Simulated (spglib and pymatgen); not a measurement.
An unreduced description of a crystal follows.

```yaml
crystal:
  lattice:
    - [-6.41842, 11.11702, 3.93940]
    - [19.25525, -11.11702, -3.93940]
    - [-6.41842, 11.11702, 0.00000]
  atoms:
    - { symbol: As, position: [0.14804, 0.20609, 0.68490] }
    - { symbol: As, position: [0.34054, 0.89859, 0.52730] }
    - { symbol: As, position: [0.47614, 0.03419, 0.31420] }
    - { symbol: As, position: [0.79314, 0.85119, 0.50670] }
    - { symbol: As, position: [0.12744, 0.68549, 0.17860] }
    - { symbol: As, position: [0.81994, 0.37799, 0.48610] }
    - { symbol: As, position: [0.14804, 0.20609, 0.15180] }
    - { symbol: As, position: [0.32624, 0.38429, 0.50670] }
    - { symbol: As, position: [0.16864, 0.72669, 0.69920] }
    - { symbol: As, position: [0.96984, 0.02789, 0.32850] }
    - { symbol: As, position: [0.95554, 0.51359, 0.83480] }
    - { symbol: As, position: [0.50294, 0.56099, 0.86160] }
    - { symbol: Ni, position: [0.00854, 0.56659, 0.48820] }
    - { symbol: Ni, position: [0.52274, 0.58079, 0.68880] }
    - { symbol: Ni, position: [0.16654, 0.72459, 0.88570] }
    - { symbol: Ni, position: [0.34064, 0.39869, 0.32460] }
    - { symbol: Ni, position: [0.37104, 0.92909, 0.72970] }
    - { symbol: Ni, position: [0.96594, 0.02399, 0.69930] }
    - { symbol: Ni, position: [0.77334, 0.83139, 0.31410] }
    - { symbol: Ni, position: [0.95544, 0.01349, 0.13200] }
    - { symbol: Ni, position: [0.64804, 0.20609, 0.28370] }
    - { symbol: Ni, position: [0.52704, 0.08509, 0.52520] }
    - { symbol: Ni, position: [0.28754, 0.84559, 0.12770] }
    - { symbol: Ni, position: [0.14804, 0.20609, 0.50670] }
    - { symbol: Ni, position: [0.92504, 0.48309, 0.00670] }
    - { symbol: Ni, position: [0.76904, 0.32709, 0.64620] }
    - { symbol: Ni, position: [0.12954, 0.68759, 0.36720] }
    - { symbol: Ni, position: [0.33014, 0.38819, 0.88140] }
    - { symbol: Y, position: [0.48137, 0.53942, 0.17336] }
    - { symbol: Y, position: [0.64804, 0.20609, 0.82450] }
    - { symbol: Y, position: [0.83024, 0.38829, 0.18890] }
    - { symbol: Y, position: [0.81471, 0.87276, 0.84003] }
    - { symbol: Y, position: [0.46584, 0.02389, 0.00670] }
    - { symbol: Zr, position: [0.14804, 0.20609, 0.94440] }
    - { symbol: Zr, position: [0.71034, 0.76839, 0.06900] }
    - { symbol: Zr, position: [0.58574, 0.64379, 0.50670] }
```

Reduce this cell to its standard setting and name the space group.

Hexagonal, point group -6m2, Pearson symbol hP36; the primitive cell holds 36 atoms. Sites, in one of the equivalent choices of origin:

Space group P-62m (No. 189); a = 12.837 Å, b = 12.837 Å, c = 3.939 Å, α = 90.00°, β = 90.00°, γ = 120.00°

```
atom  site  symmetry       x       y       z
----  ----  --------  ------  ------  ------
Y       3g       m2m  0.1822  0.1822  0.5000
Y       2c      -6..  0.3333  0.6667  0.0000
Zr      3f       m2m  0.0000  0.4377  0.0000
Ni      3g       m2m  0.7230  0.7230  0.5000
Ni      6j       m..  0.1821  0.3747  0.0000
Ni      6k       m..  0.1210  0.6395  0.5000
Ni      1a      -62m  0.0000  0.0000  0.0000
As      3f       m2m  0.0000  0.1782  0.0000
As      6k       m..  0.1719  0.4794  0.5000
As      3f       m2m  0.0000  0.6451  0.0000
```

The structure is the DFT-relaxed one (GGA, GGA+U or r2SCAN) of Materials Project entry mp-1203300. (spglib and pymatgen; tolerance 0.01 Å.)
